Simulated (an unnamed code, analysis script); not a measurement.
# MnAu4: spin spirals and exchange, part 2 of 2

Does a spiral lie below the collinear start of MnAu4, and how stiff are the moments?

unnamed code; PBE, PAW set soft_1.

So far. Step 2 (Two spin channels first): The run ends ferromagnetic, with a net moment of 4.16 μB a cell. With one Mn atom carrying the moment, parallel order of its images is forced by the cell, not found. Step 3 (Denser mesh): The run ends ferromagnetic, with a net moment of 4.13 μB a cell, against 4.16 μB on the first mesh.

**4. q = (0, 0, 0)**

Level of this step: unnamed-code DFT, spin spiral by the generalised Bloch theorem, no spin-orbit coupling; PBE, PAW set soft_1; PAW set soft_1 (unnamed code).

The reference is the same input at q = 0, so that basis and exchange-correlation form match those at other q. Every q is chosen so that q/2 is a mesh vector: every spiral then samples the k-points of q = 0, and much mesh noise cancels.

input.yaml reads:

```yaml
crystal:
  lattice:
    - [-3.2652766479, 3.2652766479, 2.0010586799]
    - [3.2652766479, -3.2652766479, 2.0010586799]
    - [3.2652766479, 3.2652766479, -2.0010586799]
  atoms:
    - { symbol: Mn, position: [0.0, 0.0, 0.0], spin: 4.01, spin_axis: [1.0, 0.0, 0.0] }
    - { symbol: Au, position: [0.60154496, 0.79538826, 0.39693323] }
    - { symbol: Au, position: [0.79538826, 0.39845504, 0.1938433] }
    - { symbol: Au, position: [0.20461174, 0.60154496, 0.8061567] }
    - { symbol: Au, position: [0.39845504, 0.20461174, 0.60306677] }
kpoints:
  mp_grid: { grid: [12, 12, 12] }
hamiltonian:
  xc: pbe
  pseudopotentials: { kind: paw, paw: { folder: soft_1 } }
scf:
  occupations: { method: fermi_dirac, width: 0.05 }
  max_iter: 120
  convergence: { dr2_threshold: 1.0e-08 }
  lower_state_search: "off"
basis:
  ecutwfc: 420.0
magnetization:
  noncollinear: true
  spin_spiral: { q: [0.0, 0.0, 0.0] }
checkpoint:
  read: start
```

Command:

```bash
$ dft run input.yaml --threads 2 --pin off --max-ram 5632MiB --backend cpu --events-out ev --progress --plain --runs-dir out
```

Numbers of over 12 decimals in the logs are rounded to 6 here.

Output:

```text
Warning: checkpoint.read: spin treatment differs: saved collinear, current noncollinear; the saved charge density seeds this run and the saved magnetisation is carried along the axis that this deck's starting moments share; the saved density holds an absolute magnetisation of 4.5e0 μB; saved orbitals and DFT+U occupations are not carried; the saved PAW projector densities are carried along that axis
Warning: checkpoint.read: magnetization.spin_spiral differs: saved none, current q = [0, 0, 0]; the saved state is no spin spiral's: the SCF starts from none of its orbitals and from its density, each atom's moment turned about z as a whole to its place on this deck's spiral. A spiral's own state at q: [0, 0, 0] serves better
[...]
Crystal: 5 atoms, lattice volume = 85.341 Å³
Basis set: ecut = 420 eV, 1671 PW (Γ)
Bands: 110, of which v1, the nominal top of the filled ones, is band 91 counted from 1 (90 counted from 0)
Symmetry: 8 space group operations
k-points: 242 of 1728
Spin spiral: q = (0, 0, 0) of the reciprocal vectors; moments are told in the frame that turns with it, a site's in that at the site
[...]
SCF iter   1: F=—  HF=-56504.076725 eV  |F-HF|=—  |Δ(HF+E_count)|=         —  Δρ=1.85e-4  dr2=1.50e-5  dr2_m=6.71e-6  ethr=4.63e-8  |M|=4.13e0 ∫|m|=4.51e0 μB  |m|>n=0.0e0 m-floor=0.0e0 τ_xc=2.5e-15 mc-row=0.0e0  β_m=0.30  ⟨swp⟩=3.0  Hψ=149986  notcnv=0
[...]
spin=Noncollinear: Kerker preconditioning applied to the charge; magnetization (m_x, m_y, m_z) channels mix plain (no charge-response kernel on spin).
SCF iter   2: F=—  HF=-56504.076728 eV  |F-HF|=—  |Δ(HF+E_count)|=   3.03e-6  Δρ=1.41e-4  dr2=2.29e-6  dr2_m=3.91e-6  ethr=1.65e-8  |M|=4.13e0 ∫|m|=4.51e0 μB  |m|>n=0.0e0 m-floor=0.0e0 τ_xc=6.6e-9 mc-row=0.0e0  β_m=0.50  ⟨swp⟩=2.0  Hψ=28867  notcnv=0
[...]
SCF iter   5: F=-56504.076825 eV  HF=-56504.076825 eV  |F-HF|=1.84e-9  |Δ(HF+E_count)|=   1.77e-8  Δρ=2.52e-6  dr2=7.66e-9  dr2_m=1.39e-10  ethr=1.10e-11  |M|=4.13e0 ∫|m|=4.51e0 μB  |m|>n=0.0e0 m-floor=0.0e0 τ_xc=6.7e-9 mc-row=0.0e0  ⟨swp⟩=2.0  Hψ=68200  notcnv=0
SCF 1 converged in 5 iterations: F = -56504.076825 eV  dr2 = 7.66e-9
[...]
SCF converged after 5 iterations
Magnetization: |M| = 4.1336 μB,  M = (+4.1336, +0.0000, +0.0000) μB
Absolute magnetization: 4.5127 μB (∫|m|, with the PAW one-centre terms)
  site 0: m = (+4.0123, +0.0000, +0.0000) μB, |m| = 4.0123 μB  (R = 1.18 Å)
  site 1: m = (+0.0259, +0.0000, +0.0000) μB, |m| = 0.0259 μB  (R = 1.18 Å)
  site 2: m = (+0.0259, +0.0000, +0.0000) μB, |m| = 0.0259 μB  (R = 1.18 Å)
  site 3: m = (+0.0259, +0.0000, +0.0000) μB, |m| = 0.0259 μB  (R = 1.18 Å)
  site 4: m = (+0.0259, +0.0000, +0.0000) μB, |m| = 0.0259 μB  (R = 1.18 Å)
Free energy (F): -56504.076825 eV
[...]
Internal energy: -56504.061937 eV  (E = F + TS)
E sigma→0 (E₀):  -56504.069381 eV
Entropy (-TS):   -0.014888 eV (-2.978 meV/atom)
Fermi energy:    18.974560 eV
[...]
```

Wall time 4.6 min (2 threads of Arm Neoverse V2, shared host); peak memory 3 GiB.

The largest moment is 4.01 μB, against 4.01 μB in the collinear run.

**5. q = (-0.5, 0.5, 0)**

Only q changes. The cell stays that of the crystal, since the generalised Bloch theorem carries the rotation from cell to cell.

Edit input.yaml of step 4 so:

```diff
@@ -25,3 +25,3 @@
   noncollinear: true
-  spin_spiral: { q: [0.0, 0.0, 0.0] }
+  spin_spiral: { q: [-0.5, 0.5, 0.0] }
 checkpoint:
```

Output:

```text
[...]
Crystal: 5 atoms, lattice volume = 85.341 Å³
Basis set: ecut = 420 eV, 1671 PW (Γ)
Bands: 110, of which v1, the nominal top of the filled ones, is band 91 counted from 1 (90 counted from 0)
Symmetry: 2 space group operations
k-points: 476 of 1728
[...]
SCF iter   9: F=-56503.997664 eV  HF=-56503.997664 eV  |F-HF|=3.75e-9  |Δ(HF+E_count)|=  4.66e-10  Δρ=2.24e-6  dr2=4.78e-9  dr2_m=4.94e-11  ethr=1.10e-11  |M|=4.04e0 ∫|m|=4.51e0 μB  |m|>n=0.0e0 m-floor=0.0e0 τ_xc=1.8e-2 mc-row=0.0e0  ⟨swp⟩=2.0  Hψ=97576  notcnv=0
SCF 1 converged in 9 iterations: F = -56503.997664 eV  dr2 = 4.78e-9
[...]
SCF converged after 9 iterations
Magnetization: |M| = 4.0403 μB,  M = (+4.0403, +0.0000, +0.0000) μB
Absolute magnetization: 4.5139 μB (∫|m|, with the PAW one-centre terms)
  site 0: m = (+4.0579, +0.0000, +0.0000) μB, |m| = 4.0579 μB  (R = 1.18 Å)
  site 1: m = (+0.0346, -0.0241, +0.0000) μB, |m| = 0.0422 μB  (R = 1.18 Å)
  site 2: m = (+0.0055, +0.0165, +0.0000) μB, |m| = 0.0174 μB  (R = 1.18 Å)
  site 3: m = (+0.0055, -0.0165, +0.0000) μB, |m| = 0.0174 μB  (R = 1.18 Å)
  site 4: m = (+0.0346, +0.0241, +0.0000) μB, |m| = 0.0422 μB  (R = 1.18 Å)
Free energy (F): -56503.997664 eV
[...]
Internal energy: -56503.981238 eV  (E = F + TS)
E sigma→0 (E₀):  -56503.989451 eV
Entropy (-TS):   -0.016426 eV (-3.285 meV/atom)
Fermi energy:    19.032929 eV
[...]
```

The job ended after 12 min (2 threads; peak memory 5.2 GiB).

The energy of the cell lies 79.2 meV above that at q = 0, and the largest moment is 4.06 μB against 4.01 μB.

**6. q = (-0.5, 0.5, 0.333)**

Edit input.yaml of step 5 so:

```diff
@@ -25,3 +25,3 @@
   noncollinear: true
-  spin_spiral: { q: [-0.5, 0.5, 0.0] }
+  spin_spiral: { q: [-0.5, 0.5, 0.33333333] }
 checkpoint:
```

Output:

```text
[...]
Crystal: 5 atoms, lattice volume = 85.341 Å³
Basis set: ecut = 420 eV, 1671 PW (Γ)
Bands: 110, of which v1, the nominal top of the filled ones, is band 91 counted from 1 (90 counted from 0)
Symmetry: 2 space group operations
k-points: 476 of 1728
[...]
site 2: m = (+0.0156, +0.0126, +0.0000) μB, |m| = 0.0201 μB  (R = 1.18 Å)
  site 3: m = (+0.0156, -0.0126, +0.0000) μB, |m| = 0.0201 μB  (R = 1.18 Å)
  site 4: m = (+0.0143, +0.0263, +0.0000) μB, |m| = 0.0299 μB  (R = 1.18 Å)
Free energy (F): -56503.990873 eV
[...]
Internal energy: -56503.975734 eV  (E = F + TS)
E sigma→0 (E₀):  -56503.983304 eV
Entropy (-TS):   -0.015139 eV (-3.028 meV/atom)
Fermi energy:    19.044349 eV
[...]
[key lines of the parts left out:]
SCF converged after 8 iterations
Magnetization: |M| = 3.9725 μB,  M = (+3.9725, -0.0000, +0.0000) μB
```

Elapsed: 13 min, on 2 threads; peak memory 5.2 GiB.

The energy of the cell lies 86.0 meV above that at q = 0, and the largest moment is 4.07 μB against 4.01 μB.

**7. q = (-0.333, 0.333, 0)**

Edit input.yaml of step 6 so:

```diff
@@ -25,3 +25,3 @@
   noncollinear: true
-  spin_spiral: { q: [-0.5, 0.5, 0.33333333] }
+  spin_spiral: { q: [-0.33333333, 0.33333333, 0.0] }
 checkpoint:
```

Output:

```text
[...]
Crystal: 5 atoms, lattice volume = 85.341 Å³
Basis set: ecut = 420 eV, 1671 PW (Γ)
Bands: 110, of which v1, the nominal top of the filled ones, is band 91 counted from 1 (90 counted from 0)
Symmetry: 2 space group operations
k-points: 476 of 1728
[...]
site 2: m = (+0.0174, +0.0069, +0.0000) μB, |m| = 0.0187 μB  (R = 1.18 Å)
  site 3: m = (+0.0174, -0.0069, +0.0000) μB, |m| = 0.0187 μB  (R = 1.18 Å)
  site 4: m = (+0.0363, +0.0214, +0.0000) μB, |m| = 0.0422 μB  (R = 1.18 Å)
Free energy (F): -56504.019691 eV
[...]
Internal energy: -56504.004928 eV  (E = F + TS)
E sigma→0 (E₀):  -56504.012310 eV
Entropy (-TS):   -0.014763 eV (-2.953 meV/atom)
Fermi energy:    19.032100 eV
[...]
[key lines of the parts left out:]
SCF converged after 8 iterations
Magnetization: |M| = 4.1200 μB,  M = (+4.1200, +0.0000, +0.0000) μB
```

The job ended after 12 min (2 threads; peak memory 5.1 GiB).

The energy of the cell lies 57.1 meV above that at q = 0, and the largest moment is 4.05 μB against 4.01 μB.

**8. q = (-0.167, 0.167, 0.167)**

Edit input.yaml of step 7 so:

```diff
@@ -25,3 +25,3 @@
   noncollinear: true
-  spin_spiral: { q: [-0.33333333, 0.33333333, 0.0] }
+  spin_spiral: { q: [-0.16666667, 0.16666667, 0.16666667] }
 checkpoint:
```

Output:

```text
[...]
Crystal: 5 atoms, lattice volume = 85.341 Å³
Basis set: ecut = 420 eV, 1671 PW (Γ)
Bands: 110, of which v1, the nominal top of the filled ones, is band 91 counted from 1 (90 counted from 0)
Symmetry: 2 space group operations
k-points: 476 of 1728
[...]
site 2: m = (+0.0305, -0.0045, +0.0000) μB, |m| = 0.0308 μB  (R = 1.18 Å)
  site 3: m = (+0.0305, +0.0045, +0.0000) μB, |m| = 0.0308 μB  (R = 1.18 Å)
  site 4: m = (+0.0246, +0.0132, +0.0000) μB, |m| = 0.0279 μB  (R = 1.18 Å)
Free energy (F): -56504.051049 eV
[...]
Internal energy: -56504.038006 eV  (E = F + TS)
E sigma→0 (E₀):  -56504.044527 eV
Entropy (-TS):   -0.013043 eV (-2.609 meV/atom)
Fermi energy:    19.001140 eV
[...]
[key lines of the parts left out:]
SCF converged after 8 iterations
Magnetization: |M| = 4.1315 μB,  M = (+4.1315, -0.0000, +0.0000) μB
```

Run time: 11 min. Hardware: 2 threads; peak memory 5.1 GiB.

The energy of the cell lies 25.8 meV above that at q = 0, and the largest moment is 4.03 μB against 4.01 μB.

The other 4 runs of this kind were made alike; their results stand in the table below.

**9. Side runs that gave no result**

| changed | outcome |
| --- | --- |
| hamiltonian.hubbard | refused or stopped by the program |

**10. Analysis**

| q (reciprocal lattice) | path length (1/Å) | E(q) − E(0) (meV a magnetic atom) | \|m\| Mn no. 1 (μB) |
| --- | --- | --- | --- |
| (0, 0, 0) | 0.000 | 0.00 | 4.01 |
| (-0.333, 0.333, 0) | 0.454 | 57.13 | 4.05 |
| (-0.5, 0.5, 0) | 0.680 | 79.16 | 4.06 |
| (-0.5, 0.5, 0.333) | 1.134 | 85.95 | 4.07 |
| (-0.5, 0.5, 0.5) | 1.361 | 90.25 | 4.08 |
| (-0.333, 0.333, 0.333) | 1.681 | 74.90 | 4.06 |
| (-0.167, 0.167, 0.167) | 2.002 | 25.78 | 4.03 |
| (0, 0, 0) | 2.323 | 0.00 | 4.01 |
| (-0.167, -0.167, 0.167) | 2.846 | 86.76 | 4.05 |
| (-0.333, -0.333, 0.333) | 3.369 | 94.68 | 4.07 |

With one magnetic atom a cell, ħω(q) = 4 [E(q) − E(0)] / (M sin²θ) gives frozen-magnon energies, M being the cell's moment at q = 0.

**11. What came out**

| Property | Result |
| --- | --- |
| highest frozen magnon on the path | 91.6 meV |
| lowest point of the path | q = 0 |
| highest point | 94.7 meV a magnetic atom |

**Reading.** No spiral that was run lies below the ferromagnetic state at q = 0, and winding the moments costs up to 94.7 meV a magnetic atom. The moments change by at most 2 % from their size at q = 0, so they are nearly rigid. No spin model is given, since a fit of a few shells misses single points by over 4 % of their range. The 9 spiral runs took 1.5 h of wall time, added up. Energies are free energies at a smearing of 0.05 eV, and with partly filled levels differences shift, at times strongly, as the smearing goes to zero. In doubt: the program's search for lower states was switched off, so a lower magnetic state than those reached may exist.

[Logs and program files are shortened in this print: banners, set-up blocks, solver, clock and traceback lines can be left out without a mark of their own.]

[Logs are printed without paths, hosts, clocks, repeated set-up lines and the standing remarks that a program may print on its own settings, such as how far it seeks lower states.]

[Hosts, paths, dates, database ids (printed as entryN), source tags and the programs' standing remarks are cut or masked in the printed files.]
